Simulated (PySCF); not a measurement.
H4O4Zr, multiplicity 1. Atoms are numbered in the order given.

```xyz
9

Zr     0.0000     0.0000     0.0000
O      1.1162     1.1162    -1.1162
H      1.6686     1.6686    -1.6686
O     -1.1162     1.1162     1.1162
H     -1.6686     1.6686     1.6686
O     -1.1162    -1.1162    -1.1162
H     -1.6686    -1.6686    -1.6686
O      1.1162    -1.1162     1.1162
H      1.6686    -1.6686     1.6686
```
Charge 0, spin multiplicity 1.

The structure is a stationary point at r2SCAN-D4/def2-SVP. The multiplicity is an assumed one; no other spin state was optimised. The isomer is the one that the SMILES or the coordinates give; other isomers of the formula were not compared. The def2 effective core potentials stand for the cores of Zr; spin–orbit coupling is left out. The values are those of a single conformer.

Level of theory: TDDFT-PBE/def2-SVPD in PySCF 2.14.0.

Vertical excitations; the highest root listed may be one member of a degenerate set. Gas-phase values at a fixed geometry. State labels are in the subgroup D2.

```json
[
 {"state": "S1", "symmetry": "B3", "energy (eV)": "6.21", "λ (nm)": "200", "f": "0.000", "main pairs": "HOMO→LUMO (degenerate set)"},
 {"state": "S2", "symmetry": "B2", "energy (eV)": "6.21", "λ (nm)": "200", "f": "0.000", "main pairs": "HOMO−1→LUMO (degenerate set)"},
 {"state": "S3", "symmetry": "B1", "energy (eV)": "6.21", "λ (nm)": "200", "f": "0.000", "main pairs": "HOMO−2→LUMO (degenerate set)"},
 {"state": "S4", "symmetry": "B1", "energy (eV)": "6.76", "λ (nm)": "183", "f": "0.018", "main pairs": "HOMO−5→LUMO (degenerate set)"},
 {"state": "S5", "symmetry": "B3", "energy (eV)": "6.76", "λ (nm)": "183", "f": "0.018", "main pairs": "HOMO−3→LUMO (degenerate set)"},
 {"state": "S6", "symmetry": "B2", "energy (eV)": "6.76", "λ (nm)": "183", "f": "0.018", "main pairs": "HOMO−4→LUMO (degenerate set)"},
 {"state": "S7", "symmetry": "B3", "energy (eV)": "6.76", "λ (nm)": "183", "f": "0.000", "main pairs": "HOMO→LUMO+1, HOMO→LUMO+2 (degenerate set)"},
 {"state": "S8", "symmetry": "B2", "energy (eV)": "6.76", "λ (nm)": "183", "f": "0.000", "main pairs": "HOMO−1→LUMO+1 (degenerate set)"},
 {"state": "S9", "symmetry": "B1", "energy (eV)": "6.76", "λ (nm)": "183", "f": "0.000", "main pairs": "HOMO−2→LUMO+2 (degenerate set)"},
 {"state": "S10", "symmetry": "A", "energy (eV)": "6.82", "λ (nm)": "182", "f": "0.000", "main pairs": "HOMO→LUMO+5 33 %, HOMO−2→LUMO+3 33 %, HOMO−1→LUMO+4 33 %"},
 {"state": "T1", "symmetry": "B1", "energy (eV)": "6.12", "λ (nm)": "202", "f": "0", "main pairs": "HOMO−2→LUMO (degenerate set)"},
 {"state": "T2", "symmetry": "B2", "energy (eV)": "6.12", "λ (nm)": "202", "f": "0", "main pairs": "HOMO−1→LUMO (degenerate set)"},
 {"state": "T3", "symmetry": "B3", "energy (eV)": "6.12", "λ (nm)": "202", "f": "0", "main pairs": "HOMO→LUMO (degenerate set)"},
 {"state": "T4", "symmetry": "B1", "energy (eV)": "6.49", "λ (nm)": "191", "f": "0", "main pairs": "HOMO−2→LUMO+1 80 %"}
]
```
Triplets are in the Tamm–Dancoff approximation, which puts them higher than full response would, so one can lie above its singlet here.
